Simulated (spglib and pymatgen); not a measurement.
# CeCo5P3 in Pnma

Space group Pnma (No. 62); a = 11.6547 Å, b = 3.7095 Å, c = 10.2968 Å, α = β = γ = 90.00°

```csv
atom,site,symmetry,x,y,z
Ce,4c,.m.,0.1999,0.2500,0.9168
Co,4c,.m.,0.0094,0.7500,0.2910
Co,4c,.m.,0.4854,0.2500,0.4040
Co,4c,.m.,0.1734,0.2500,0.2205
Co,4c,.m.,0.1982,0.2500,0.6156
Co,4c,.m.,0.4329,0.2500,0.0300
P,4c,.m.,0.1121,0.2500,0.4193
P,4c,.m.,0.3649,0.2500,0.2217
P,4c,.m.,0.1056,0.7500,0.1062
```

Problem. Decompose the zone-centre vibrations into irreducible representations and say which are IR or Raman active.

Solution. Point group mmm, 36 atoms in the primitive cell, 108 modes. Γ = 18Ag + 9B1g + 18B2g + 9B3g + 9Au + 18B1u + 9B2u + 18B3u. Acoustic: B1u + B2u + B3u. IR active: 17B1u + 8B2u + 17B3u. Raman active: 18Ag + 9B1g + 18B2g + 9B3g. Silent: 9Au. (Labels as in phonopy's character tables, standard setting.)

Structure: Materials Project mp-1203867, relaxed with DFT. By spglib and pymatgen, symprec 0.01 Å.
